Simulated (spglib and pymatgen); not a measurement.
Simulated powder pattern, Co Kα, λ = 1.79026 Å (kinematic, ideal powder, no thermal factors, no anomalous dispersion; the 14 strongest lines at most, above 1 %, up to 2θ = 90°):

| 2θ (°) | I/Imax (%) |
|---|---|
| 26.57 | 8.2 |
| 30.77 | 100 |
| 34.51 | 49 |
| 37.93 | 49 |
| 44.08 | 48 |
| 52.21 | 82 |
| 54.72 | 15 |
| 57.16 | 28 |
| 59.53 | 35 |
| 70.66 | 14 |
| 72.79 | 7.9 |
| 74.89 | 8.0 |
| 81.08 | 11 |
| 87.16 | 46 |

Q: To which candidate does the pattern belong?
A. MgSe, Fm-3m (No. 225), a = b = c = 5.4675 Å, α = β = γ = 90.00°
B. CdSe2, Pa-3 (No. 205), a = b = c = 6.7469 Å, α = β = γ = 90.00°
C. PbSe, Fm-3m (No. 225), a = b = c = 6.1817 Å, α = β = γ = 90.00°
D. CdS, F-43m (No. 216), a = b = c = 5.8859 Å, α = β = γ = 90.00°

A: B, CdSe2, Pa-3 (No. 205), a = b = c = 6.7469 Å, α = β = γ = 90.00°

Other candidates: MgSe, DFT-relaxed, Materials Project mp-10760; CdS, DFT-relaxed, Materials Project mp-2469; PbSe, DFT-relaxed, Materials Project mp-2201.

Structure: Materials Project mp-1095493, relaxed with DFT. (spglib and pymatgen; tolerance 0.01 Å.)
